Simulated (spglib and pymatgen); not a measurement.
The cell below is in an arbitrary setting: basis, origin, orientation and order of atoms are not standard.

```
K2Ta3Cl9
1.0
    4.73480     1.53345     8.38830
    0.05620     8.67592    -4.06954
   -9.14414    -4.65320     2.41270
Cl K Ta
18 4 6
Direct
  0.96459   0.54826   0.86687
  0.56439   0.13076   0.45507
  0.56439   0.16736   0.84447
  0.17119   0.96506   0.63147
  0.77799   0.73756   0.06187
  0.75719   0.74546   0.74617
  0.96259   0.13436   0.15137
  0.37979   0.34296   0.35997
  0.17119   0.93986   0.27487
  0.77799   0.77416   0.45127
  0.37979   0.77056   0.75497
  0.37779   0.35666   0.03947
  0.37779   0.75486   0.07347
  0.96259   0.56196   0.54637
  0.17119   0.50976   0.22537
  0.17119   0.39516   0.68097
  0.58519   0.15946   0.16017
  0.96459   0.15006   0.83287
  0.49239   0.82906   0.50437
  0.84999   0.50786   0.18317
  0.49239   0.39706   0.72317
  0.84999   0.07586   0.40197
  0.99879   0.87316   0.73367
  0.34359   0.03176   0.17267
  0.99879   0.85936   0.00027
  0.17119   0.70586   0.83327
  0.34359   0.04556   0.90607
  0.17119   0.19906   0.07307
```

### Question
Determine the space group and list the independent atoms.

### Answer
Monoclinic, point group 2/m, Pearson symbol mS56; the primitive cell holds 28 atoms. Sites, in one of the equivalent choices of origin:

Space group C2/m (No. 12); a = 10.0756 Å, b = 16.7038 Å, c = 9.5831 Å, α = γ = 90.00°, β = 115.21°

| atom | site | symmetry | x | y | z |
|---|---|---|---|---|---|
| K | 8j | 1 | 0.3906 | 0.1606 | 0.1746 |
| Ta | 4i | m | 0.1199 | 0.0000 | 0.3733 |
| Ta | 8j | 1 | 0.1333 | 0.0862 | 0.6402 |
| Cl | 4h | 2 | 0.5000 | 0.2930 | 0.5000 |
| Cl | 8j | 1 | 0.1947 | 0.3034 | 0.1764 |
| Cl | 4i | m | 0.2722 | 0.0000 | 0.2149 |
| Cl | 8j | 1 | 0.3025 | 0.1043 | 0.5163 |
| Cl | 4i | m | 0.1783 | 0.5000 | 0.1657 |
| Cl | 8j | 1 | 0.0170 | 0.1033 | 0.8179 |

Coordinates from mp-31360 of the Materials Project (computed, not measured). By spglib and pymatgen, symprec 0.01 Å.
